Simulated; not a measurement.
Process, species as SMILES: COB(N)N -> COB([NH])N + H atom (the H-N bond at the site shown breaks; other sites are not compared here)
Each molecule is optimised on its own at B3LYP-D3(BJ)/def2-TZVP, one conformer each, not searched for the lowest. Frequencies are from the program.
Geometry of the first species:
```
B
O 1 1.3837
C 2 1.4096 1 121.46
H 3 1.0897 2 107.98 1 -180.00
H 3 1.0959 4 108.29 2 121.12
H 3 1.0959 4 108.29 5 117.76
N 1 1.4196 2 116.15 3 -180.00
H 7 1.0026 1 124.45 2 -180.00
H 7 1.0038 8 114.49 1 -180.00
N 1 1.4235 2 121.89 3 0.00
H 10 1.0029 1 123.58 2 0.00
H 10 1.0036 11 113.45 1 -180.00
```
Charge 0, spin multiplicity 1.

Quantity: bond dissociation energy (enthalpy at 298 K, with B3LYP-D3(BJ) rigid-rotor harmonic-oscillator terms), in kJ/mol. Valence correlation only, unless marked. UHF or UKS for open shells. Spin-orbit coupling is left out. No relativistic terms. CBS marks a two-point X^-3 extrapolation of the correlation energy; Hartree-Fock from the larger set.

CCSD(T)/CBS(cc-pVTZ,cc-pVQZ) gives 476.4 kJ/mol.

Q: Another calculation gave 460.4 kJ/mol. Which level was it?
A) LC-wPBE/def2-TZVPD
B) SVWN5/def2-TZVPD
C) wB97M-V/def2-TZVPD
D) revPBE/def2-TZVPD

A: A, LC-wPBE/def2-TZVPD. The others give 525.8 (SVWN5), 471.7 (wB97M-V), 443.2 (revPBE) kJ/mol.
